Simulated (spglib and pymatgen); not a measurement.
```cif
data_Ge8In4K4O24
_chemical_formula_sum 'K4 In4 Ge8 O24'
_space_group_name_H-M_alt 'C2/c'
_space_group_IT_number 15
_space_group_name_Hall '-C 2yc'
_cell_length_a 10.51767
_cell_length_b 9.64820
_cell_length_c 5.72381
_cell_angle_alpha 90.000
_cell_angle_beta 105.255
_cell_angle_gamma 90.000
loop_
_atom_site_label
_atom_site_type_symbol
_atom_site_symmetry_multiplicity
_atom_site_Wyckoff_symbol
_atom_site_fract_x
_atom_site_fract_y
_atom_site_fract_z
_atom_site_occupancy
K1 K 4 e 0.00000 0.31178 0.25000 1
In1 In 4 e 0.00000 0.10402 0.75000 1
Ge1 Ge 8 f 0.28452 0.08903 0.20809 1
O1 O 8 f 0.14980 0.48438 0.02387 1
O2 O 8 f 0.34860 0.25386 0.28506 1
O3 O 8 f 0.10985 0.07168 0.12900 1
```

### Question
Compute the powder pattern for Cu Kα radiation (λ = 1.54184 Å).

### Answer
Simulated powder pattern, Cu Kα, λ = 1.54184 Å (kinematic, ideal powder, no thermal factors, no anomalous dispersion; the 30 strongest lines at most, above 1 %, up to 2θ = 90°):

| 2θ (°) | d (Å) | I/Imax (%) | hkl |
|---|---|---|---|
| 12.66 | 6.992 | 27 | (110) |
| 18.39 | 4.824 | 16 | (020) |
| 18.58 | 4.775 | 29 | (-1 1 1) |
| 27.61 | 3.230 | 100 | (-2 2 1) |
| 27.95 | 3.192 | 45 | (310) |
| 32.25 | 2.776 | 35 | (-1 3 1) |
| 32.43 | 2.761 | 43 | (002) |
| 32.71 | 2.738 | 67 | (221) |
| 35.38 | 2.537 | 12 | (400) |
| 37.11 | 2.422 | 15 | (112) |
| 37.28 | 2.412 | 6.7 | (040) |
| 37.40 | 2.404 | 14 | (-3 1 2) |
| 39.66 | 2.273 | 6.9 | (-4 2 1) |
| 40.82 | 2.210 | 7.7 | (041) |
| 41.52 | 2.175 | 8.9 | (-4 0 2) |
| 44.32 | 2.044 | 6.6 | (-5 1 1) |
| 47.99 | 1.896 | 7.5 | (150) |
| 50.22 | 1.817 | 9.6 | (042) |
| 51.76 | 1.766 | 12 | (-2 2 3) |
| 52.17 | 1.753 | 19 | (-5 3 1) |
| 52.34 | 1.748 | 10 | (440) |
| 54.77 | 1.676 | 9.7 | (350) |
| 55.24 | 1.663 | 9.5 | (402) |
| 56.21 | 1.637 | 16 | (-1 3 3) |
| 59.89 | 1.544 | 12 | (531) |
| 60.79 | 1.524 | 14 | (-3 5 2) |
| 60.99 | 1.519 | 10 | (223) |
| 64.70 | 1.441 | 6.8 | (621) |
| 65.04 | 1.434 | 7.7 | (-7 1 2) |
| 65.60 | 1.423 | 7.1 | (-5 3 3) |

Structure: Materials Project mp-8709, relaxed with DFT. Worked out with spglib and pymatgen to 0.01 Å.
